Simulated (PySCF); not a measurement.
Bonds broken one at a time in the series Ge Br-H. All species are isolated molecules in the gas phase. Strings in code marks are SMILES.

Method: PySCF with ωB97X-D3(BJ)/def2-TZVP // B3LYP-D3(BJ)/def2-SVP. 

```tsv
species	highest occupied spin orbital (eV)	dipole moment (D)
whole molecule (`[GeH]([Br])([Br])[Br]`)	–	1.24
radical fragment (`[Br][GeH][Br]`)	-9.26	1.74
radical fragment (`[GeH2][Br]`)	___	1.88
radical fragment (`[GeH3]`)	-8.52	0.07
```

Question: Complete the blanks.

Answer: 
- radical fragment (`[GeH2][Br]`), highest occupied spin orbital (eV): -8.92
